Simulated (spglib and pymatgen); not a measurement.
This cell was written in a non-standard basis with a shifted origin.

```cif
data_Cl2Hg4P6
_chemical_formula_sum 'Cl2 Hg4 P6'
_space_group_name_H-M_alt 'P 1'
_space_group_IT_number 1
_cell_length_a 11.76166
_cell_length_b 10.15593
_cell_length_c 9.28438
_cell_angle_alpha 47.792
_cell_angle_beta 30.021
_cell_angle_gamma 30.406
loop_
_space_group_symop_operation_xyz
  'x, y, z'
loop_
_atom_site_label
_atom_site_type_symbol
_atom_site_fract_x
_atom_site_fract_y
_atom_site_fract_z
_atom_site_occupancy
Cl1 Cl 0.04115 0.27956 0.12363 1
Cl2 Cl 0.02951 0.03538 0.87945 1
Hg1 Hg 0.47645 0.07771 0.47100 1
Hg2 Hg 0.59421 0.23723 0.53208 1
Hg3 Hg 0.43257 0.84965 0.24294 1
Hg4 Hg 0.63809 0.46529 0.76014 1
P1 P 0.12241 0.74376 0.35537 1
P2 P 0.67681 0.95690 0.03343 1
P3 P 0.39385 0.35804 0.96965 1
P4 P 0.89807 0.60110 0.44517 1
P5 P 0.17259 0.71384 0.55791 1
P6 P 0.94825 0.57118 0.64771 1
```

Problem. Determine the space group and list the independent atoms.

Solution. Monoclinic, point group 2/m, Pearson symbol mS24; the primitive cell holds 12 atoms. Sites, in one of the equivalent choices of origin:

Space group C2/c (No. 15); a = 7.915 Å, b = 8.894 Å, c = 7.696 Å, α = 90.00°, β = 97.99°, γ = 90.00°

```csv
atom,site,symmetry,x,y,z
Hg,8f,1,0.2254,0.3640,0.1692
P,8f,1,0.1162,0.0571,0.4728
P,4e,2,0.0000,0.1936,0.2500
Cl,4e,2,0.0000,0.6279,0.2500
```

The structure is the DFT-relaxed one (GGA, GGA+U or r2SCAN) of Materials Project entry mp-28875. By spglib and pymatgen, symprec 0.01 Å.
